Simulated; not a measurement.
Reaction (SMILES): C=C(F)CC=O -> C=COC(=C)F [1-ethenoxy-1-fluoroethene]
Structures are relaxed separately at B3LYP-D3(BJ)/def2-TZVP, one conformer each, not searched for the lowest.

Quantity: isomerisation energy (electronic energy difference), in kJ/mol. Valence correlation only, unless marked. Spin-orbit coupling is left out. Non-relativistic. CBS(X,Y): correlation extrapolated as X^-3; Hartree-Fock from the larger set. [CCSD(T)-MP2]/basis is that difference in the basis named.

```
level       program  isomerisation energy (kJ/mol)
----------  -------  -----------------------------
HF/cc-pVDZ  unnamed                           74.9
HF/cc-pVTZ  unnamed                           68.8
```

Q: What does RI-MP2/CBS(cc-pVTZ,cc-pVQZ)+[CCSD(T)-MP2]/cc-pVTZ give?

A: 64.6 kJ/mol
